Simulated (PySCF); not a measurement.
Gas-phase reaction: 3 SiH + 3 C3H7 (n-propyl) = 3 vinylsilane + C3H6 (propylene)

Method: PySCF energies (xtb for GFN2) plus ideal-gas RRHO corrections (1 bar). † marks an energy on the PBE0/def2-TZVP geometry and frequencies; other levels use their own. MP2 and CCSD(T) freeze the core. Open shells (unrestricted): SiH (multiplicity 2), C3H7 (n-propyl) (multiplicity 2); the rest are closed-shell singlets. GFN2 has no spin-polarisation term. Spin-orbit splitting is ignored; it lowers the true energy and changes the entropy of SiH. MP2 isn't extrapolated to the basis-set limit. CCSD(T) isn't extrapolated to the basis-set limit. Warning, point group unlike the PBE0 one: C3H7 (n-propyl) (GFN2-xTB).

| level | ΔH°(298 K), kJ |
|---|---|
| CCSD(T)/def2-SVP† | -1020 |
| GFN2-xTB | -1230 |
| HF/def2-TZVP† | -819 |
| M06-2X/def2-TZVP† | -1095 |
| MP2/def2-SVP† | [?] |
| MP2/def2-TZVPP† | [?] |
| ωB97M-V/def2-TZVP† | [?] |

Q: Complete the blanks.

A: 
- MP2/def2-SVP†, ΔH°(298 K), kJ: -1065
- MP2/def2-TZVPP†, ΔH°(298 K), kJ: -1149
- ωB97M-V/def2-TZVP†, ΔH°(298 K), kJ: -1112
